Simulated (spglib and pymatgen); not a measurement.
```cif
data_Ca16In8N4
_chemical_formula_sum 'Ca16 In8 N4'
_space_group_name_H-M_alt 'I41/amd :1'
_space_group_IT_number 141
_space_group_name_Hall 'I 4bw 2bw -1bw'
_cell_length_a 4.93532
_cell_length_b 4.93532
_cell_length_c 29.15424
_cell_angle_alpha 90.000
_cell_angle_beta 90.000
_cell_angle_gamma 90.000
loop_
_atom_site_label
_atom_site_type_symbol
_atom_site_symmetry_multiplicity
_atom_site_Wyckoff_symbol
_atom_site_fract_x
_atom_site_fract_y
_atom_site_fract_z
_atom_site_occupancy
Ca1 Ca 8 e 0.00000 0.00000 0.41883 1
Ca2 Ca 8 e 0.00000 0.00000 0.25080 1
In1 In 8 e 0.00000 0.00000 0.09050 1
N1 N 4 b 0.00000 0.00000 0.50000 1
```

**Question.** How many optical modes are there at Γ, of which symmetry, and which show in IR and Raman spectra?

**Answer.** Point group 4/mmm, 14 atoms in the primitive cell, 42 modes. Γ = 3A1g + 4B1g + 7Eg + 4A2u + 3B2u + 7Eu. Acoustic: A2u + Eu. IR active: 3A2u + 6Eu. Raman active: 3A1g + 4B1g + 7Eg. Silent: 3B2u. (Labels as in phonopy's character tables, standard setting.)

Structure: Materials Project mp-20419, relaxed with DFT. By spglib and pymatgen, symprec 0.01 Å.
